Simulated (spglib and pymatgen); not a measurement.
Hf₂Fe₃Si structure problem

```cif
data_Fe6Hf4Si2
_chemical_formula_sum 'Hf4 Fe6 Si2'
_space_group_name_H-M_alt 'P63/mmc'
_space_group_IT_number 194
_space_group_name_Hall '-P 6c 2c'
_cell_length_a 4.92807
_cell_length_b 4.92807
_cell_length_c 8.03670
_cell_angle_alpha 90.000
_cell_angle_beta 90.000
_cell_angle_gamma 120.000
loop_
_atom_site_label
_atom_site_type_symbol
_atom_site_symmetry_multiplicity
_atom_site_Wyckoff_symbol
_atom_site_fract_x
_atom_site_fract_y
_atom_site_fract_z
_atom_site_occupancy
Hf1 Hf 4 f 0.33333 0.66667 0.06381 1
Fe1 Fe 6 h 0.33958 0.16979 0.25000 1
Si1 Si 2 a 0.00000 0.00000 0.00000 1
```

Question: Compute the powder pattern for Co Kα radiation (λ = 1.79026 Å).

Answer: Simulated powder pattern, Co Kα, λ = 1.79026 Å (kinematic, ideal powder, no thermal factors, no anomalous dispersion; the 30 strongest lines at most, above 1 %, up to 2θ = 90°):

```
2θ (°)  I/Imax (%)         hkl
------  ----------  ----------
24.21           32  (1 0 -1 0)
25.74          5.8      (0002)
27.48           14  (1 0 -1 1)
35.63           25  (1 0 -1 2)
42.60           58  (1 1 -2 0)
46.47          100  (1 0 -1 3)
49.60           20  (2 0 -2 0)
50.45           76  (1 1 -2 2)
51.44           47  (2 0 -2 1)
52.91          3.5      (0004)
59.00          1.5  (1 0 -1 4)
64.86          7.1  (2 0 -2 3)
67.41          4.1  (2 1 -3 0)
68.94          3.4  (2 1 -3 1)
73.04           13  (1 0 -1 5)
73.45          8.3  (2 1 -3 2)
77.98           11  (3 0 -3 0)
80.74           41  (2 1 -3 3)
83.75           19  (3 0 -3 2)
83.87          4.6      (0006)
88.41           27  (2 0 -2 5)
88.92          2.9  (1 0 -1 6)
```

Coordinates from mp-1223824 of the Materials Project (computed, not measured). By spglib and pymatgen, symprec 0.01 Å.
